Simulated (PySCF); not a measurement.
Gas-phase reaction: SnBr₄ + 3 F ⇌ SnF₃ + 2 Br₂

Method: PySCF energies plus ideal-gas RRHO corrections (1 bar). † marks an energy on the PBE0/def2-TZVP geometry and frequencies; other levels use their own. MP2 freezes the core. Open shells (unrestricted): F (multiplicity 2, electronic degeneracy 6), SnF₃ (multiplicity 2); the rest are closed-shell singlets. Spin-orbit splitting is ignored; it lowers the true energy and changes the entropy of F. B3LYP is the form with VWN-RPA correlation. Sn: scalar-relativistic def2 core potential, no spin-orbit coupling. Br: all electrons, no relativistic terms. SnF₃: computed as isolated molecules; such fragments, hydroxides, amides, oligomers or adducts are transient or little studied in the gas. MP2 isn't extrapolated to the basis-set limit; its ΔH°(298 K) is -461.2 kJ in def2-SVP and -542.6 kJ in def2-TZVPP. The harmonic model lacks anharmonicity and excited electronic states, which grow with temperature; levels with a mode under 35 cm⁻¹ are left out. Soft modes under 120 cm⁻¹ make the harmonic entropy rough for SnBr₄.

ΔH° and ΔS° at 298 K: B3LYP/def2-TZVP† -571 kJ, -90 J/K; MP2/def2-TZVPP† -543 kJ, -90 J/K; PBE/def2-SVP -611 kJ, -88 J/K; PBE0/def2-QZVP† -538 kJ, -90 J/K; LDA/def2-TZVP† -784 kJ, -90 J/K.

Question: With the heat capacities included, give log10 K (1 bar) at 500, 600, 1000, 1200, 1800 K from B3LYP/def2-TZVP†, MP2/def2-TZVPP†, PBE/def2-SVP, PBE0/def2-QZVP†, LDA/def2-TZVP†.

Answer: 
```tsv
T (K)	B3LYP/def2-TZVP†	MP2/def2-TZVPP†	PBE/def2-SVP	PBE0/def2-QZVP†	LDA/def2-TZVP†
500	54.9	51.9	59.1	51.4	77.1
600	44.8	42.3	48.4	41.9	63.3
1000	24.6	23.1	26.8	22.9	35.7
1200	19.5	18.3	21.4	18.1	28.8
1800	11.0	10.2	12.3	10.0	17.2
```
